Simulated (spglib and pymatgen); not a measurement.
Space group Fm-3m (No. 225); a = b = c = 11.564 Å, α = β = γ = 90.00°

| atom | site | symmetry | x | y | z |
|---|---|---|---|---|---|
| K | 4b | m-3m | 0.5000 | 0.5000 | 0.5000 |
| Cs | 8c | -43m | 0.2500 | 0.2500 | 0.2500 |
| Ce | 4a | m-3m | 0.0000 | 0.0000 | 0.0000 |
| Cl | 24e | 4m.m | 0.0000 | 0.0000 | 0.2378 |

Task: List all atoms of the conventional cell.

Result: 40 atoms, in fractional coordinates:

```json
[
 {"atom": "K", "x": "0.0000", "y": "0.0000", "z": "0.5000"},
 {"atom": "K", "x": "0.0000", "y": "0.5000", "z": "0.0000"},
 {"atom": "K", "x": "0.5000", "y": "0.0000", "z": "0.0000"},
 {"atom": "K", "x": "0.5000", "y": "0.5000", "z": "0.5000"},
 {"atom": "Cs", "x": "0.2500", "y": "0.2500", "z": "0.2500"},
 {"atom": "Cs", "x": "0.2500", "y": "0.2500", "z": "0.7500"},
 {"atom": "Cs", "x": "0.2500", "y": "0.7500", "z": "0.2500"},
 {"atom": "Cs", "x": "0.2500", "y": "0.7500", "z": "0.7500"},
 {"atom": "Cs", "x": "0.7500", "y": "0.2500", "z": "0.2500"},
 {"atom": "Cs", "x": "0.7500", "y": "0.2500", "z": "0.7500"},
 {"atom": "Cs", "x": "0.7500", "y": "0.7500", "z": "0.2500"},
 {"atom": "Cs", "x": "0.7500", "y": "0.7500", "z": "0.7500"},
 {"atom": "Ce", "x": "0.0000", "y": "0.0000", "z": "0.0000"},
 {"atom": "Ce", "x": "0.0000", "y": "0.5000", "z": "0.5000"},
 {"atom": "Ce", "x": "0.5000", "y": "0.0000", "z": "0.5000"},
 {"atom": "Ce", "x": "0.5000", "y": "0.5000", "z": "0.0000"},
 {"atom": "Cl", "x": "0.0000", "y": "0.0000", "z": "0.2378"},
 {"atom": "Cl", "x": "0.0000", "y": "0.0000", "z": "0.7622"},
 {"atom": "Cl", "x": "0.0000", "y": "0.2378", "z": "0.0000"},
 {"atom": "Cl", "x": "0.0000", "y": "0.2622", "z": "0.5000"},
 {"atom": "Cl", "x": "0.0000", "y": "0.5000", "z": "0.2622"},
 {"atom": "Cl", "x": "0.0000", "y": "0.5000", "z": "0.7378"},
 {"atom": "Cl", "x": "0.0000", "y": "0.7378", "z": "0.5000"},
 {"atom": "Cl", "x": "0.0000", "y": "0.7622", "z": "0.0000"},
 {"atom": "Cl", "x": "0.2378", "y": "0.0000", "z": "0.0000"},
 {"atom": "Cl", "x": "0.2378", "y": "0.5000", "z": "0.5000"},
 {"atom": "Cl", "x": "0.2622", "y": "0.0000", "z": "0.5000"},
 {"atom": "Cl", "x": "0.2622", "y": "0.5000", "z": "0.0000"},
 {"atom": "Cl", "x": "0.5000", "y": "0.0000", "z": "0.2622"},
 {"atom": "Cl", "x": "0.5000", "y": "0.0000", "z": "0.7378"},
 {"atom": "Cl", "x": "0.5000", "y": "0.2378", "z": "0.5000"},
 {"atom": "Cl", "x": "0.5000", "y": "0.2622", "z": "0.0000"},
 {"atom": "Cl", "x": "0.5000", "y": "0.5000", "z": "0.2378"},
 {"atom": "Cl", "x": "0.5000", "y": "0.5000", "z": "0.7622"},
 {"atom": "Cl", "x": "0.5000", "y": "0.7378", "z": "0.0000"},
 {"atom": "Cl", "x": "0.5000", "y": "0.7622", "z": "0.5000"},
 {"atom": "Cl", "x": "0.7378", "y": "0.0000", "z": "0.5000"},
 {"atom": "Cl", "x": "0.7378", "y": "0.5000", "z": "0.0000"},
 {"atom": "Cl", "x": "0.7622", "y": "0.0000", "z": "0.0000"},
 {"atom": "Cl", "x": "0.7622", "y": "0.5000", "z": "0.5000"}
]
```

Coordinates from mp-1112872 of the Materials Project (computed, not measured). (spglib and pymatgen; tolerance 0.01 Å.)
